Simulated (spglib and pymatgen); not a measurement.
Ba₃InIrRuO₉ in P6₃mc

```cif
data_Ba6In2Ir2O18Ru2
_chemical_formula_sum 'Ba6 In2 Ru2 Ir2 O18'
_space_group_name_H-M_alt 'P63mc'
_space_group_IT_number 186
_space_group_name_Hall 'P 6c -2c'
_cell_length_a 5.90735
_cell_length_b 5.90735
_cell_length_c 14.54490
_cell_angle_alpha 90.000
_cell_angle_beta 90.000
_cell_angle_gamma 120.000
loop_
_atom_site_label
_atom_site_type_symbol
_atom_site_symmetry_multiplicity
_atom_site_Wyckoff_symbol
_atom_site_fract_x
_atom_site_fract_y
_atom_site_fract_z
_atom_site_occupancy
Ba1 Ba 2 a 0.00000 0.00000 0.24930 1
Ba2 Ba 2 b 0.33333 0.66667 0.41400 1
Ba3 Ba 2 b 0.33333 0.66667 0.08920 1
In1 In 2 a 0.00000 0.00000 0.00010 1
Ru1 Ru 2 b 0.66667 0.33333 0.33810 1
Ir1 Ir 2 b 0.66667 0.33333 0.16360 1
O1 O 6 c 0.51155 0.02310 0.25100 1
O2 O 6 c 0.34680 0.17340 0.41440 1
O3 O 6 c 0.34760 0.17380 0.08310 1
```

**Question.** Decompose the zone-centre vibrations into irreducible representations and say which are IR or Raman active.

**Answer.** Point group 6mm, 30 atoms in the primitive cell, 90 modes. Γ = 12A1 + 3A2 + 12B1 + 3B2 + 15E1 + 15E2. Acoustic: A1 + E1. IR active: 11A1 + 14E1. Raman active: 11A1 + 14E1 + 15E2. Silent: 3A2 + 12B1 + 3B2. (Labels as in phonopy's character tables, standard setting.)

**Question.** State what symmetry allows for the dielectric, piezoelectric and elastic tensors.

**Answer.** 
```
Property                                                                               Result
------------------------  -------------------------------------------------------------------
Point group                                                                               6mm
Centre of inversion                                                                        no
Chiral (Sohncke) group                                                                     no
Spontaneous polarisation                                                allowed, components z
Dielectric tensor                                       2 independent; non-zero ε11, ε22, ε33
Piezoelectric tensor                          3 independent; non-zero d15, d24, d31, d32, d33
Elastic tensor            5 independent; non-zero C11, C12, C13, C22, C23, C33, C44, C55, C66
```

(Cartesian frame: a along x, b in the xy plane; Voigt indices.)

Structure: Materials Project mp-1228718, relaxed with DFT. By spglib and pymatgen, symprec 0.01 Å.
